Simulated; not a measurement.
A set of cells, compared by their density of states at the Fermi level.

Cell A: Re (hcp, P6₃/mmc), 36 atoms in the cell, the relaxed perfect crystal repeated, atoms not moved again; spin state with PBE: run without spin, k-point mesh 5×5×4 on the run's own vectors.

Cell B: Re (hcp, P6₃/mmc), 2 atoms in the cell, strained: lattice held at the given values; spin state with PBE: run without spin, k-point mesh 19×19×10 on the run's own vectors.
```yaml
crystal:
  lattice:
    - [2.82065, 0.00000, 0.00000]
    - [-1.41032, 2.44275, 0.00000]
    - [0.00000, 0.00000, 4.42884]
  atoms:
    - { symbol: Re, position: [0.33333, 0.66667, 0.25000] }
    - { symbol: Re, position: [0.66667, 0.33333, 0.75000] }
```

Plane-wave PAW calculations with the program, its default PAW set, cutoff 420 eV, 500 eV for r2SCAN. The structures are at rest with PBE, within the held lattices; other levels are single points on them. Neutral cells; Fermi-Dirac smearing of at most 0.10 eV in the solids, energies taken to zero width. The lattices are those relaxed with PBE or held as stated, so at other levels the solids can be strained, which adds to the spread. No structure search was made; lower ones may exist. The runs are scalar-relativistic, without spin-orbit coupling. A dispersion term ran beside these levels; it doesn't touch the electrons. Both spins, broadened by a Gaussian of 0.2 eV on the run's mesh.

Q: Predict the density of states at the Fermi level (states/eV per atom) of each cell with PBE.

A: 
```
system   PBE
------  ----
A       0.83
B       0.92
```

With PBE the value of B exceeds that of A by 0.09 states/eV per atom.

Q: How do the other levels compare?

A: 
| cell | r2SCAN |
|---|---|
| A | 0.78 |
| B | 0.89 |

With r2SCAN the value of B exceeds that of A by 0.11 states/eV per atom.
